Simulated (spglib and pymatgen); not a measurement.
Film: ErMgAg, P-62m (No. 189), a = b = 7.4952 Å, c = 4.2026 Å, α = β = 90.00°, γ = 120.00°.

Substrate: GaAs, F-43m (No. 216), a = b = c = 5.7502 Å, α = β = γ = 90.00°; face (001).

Question: How well do low-index faces of ErMgAg match GaAs (001)? Give a small common cell within about 3 % in length and 1 % in angle.

Answer: One answer among several that fit: lattice matching after Zur and McGill, cells up to 250 Å², about 3 % in length and 1 % in angle, strain as put on the film; geometry alone, chemistry at the interface ignored.

```
film face  film meshes  substrate meshes  area (Å²)  side 1 (Å)  side 2 (Å)  angle (°)  strain 1 (%)  strain 2 (%)
---------  -----------  ----------------  ---------  ----------  ----------  ---------  ------------  ------------
(001)                5                15      248.0       12.86       20.33       71.6          -1.0          +2.5
(100)             none                 –          –           –           –          –             –             –
(110)                3                10      165.3       12.86       12.86       90.0          +2.0          -1.0
(101)             none                 –          –           –           –          –             –             –
```

GaAs: The structure is the DFT-relaxed one (GGA, GGA+U or r2SCAN) of Materials Project entry mp-2534.

The structure is the DFT-relaxed one (GGA, GGA+U or r2SCAN) of Materials Project entry mp-1079097. Worked out with spglib and pymatgen to 0.01 Å.
